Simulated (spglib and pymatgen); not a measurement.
```
CELL_PARAMETERS angstrom
      2.79741     1.61509     4.48679
     -2.79741     1.61509     4.48679
      0.00000    -3.23017     4.48679
ATOMIC_POSITIONS crystal
  La 0.25000 0.25000 0.25000
  La 0.75000 0.75000 0.75000
  Ga 0.00000 0.00000 0.00000
  Ga 0.50000 0.50000 0.50000
  O  0.75000 0.18085 0.31915
  O  0.25000 0.81915 0.68085
  O  0.31915 0.75000 0.18085
  O  0.68085 0.25000 0.81915
  O  0.18085 0.31915 0.75000
  O  0.81915 0.68085 0.25000
```

**Question.** Compute the reciprocal basis b1, b2, b3 (a_i·b_j = 2π δ_ij).

**Answer.** rows in 1/Å:
```
 1.1230   0.6484   0.4668
-1.1230   0.6484   0.4668
 0.0000  -1.2968   0.4668
```

Zone volume 2.039 Å⁻³.

**Question.** How many irreducible k-points remain of a Γ-centred 7×7×7 mesh, with time reversal?

**Answer.** 44 of 343.

Coordinates from mp-3336 of the Materials Project (computed, not measured). By spglib and pymatgen, symprec 0.01 Å.
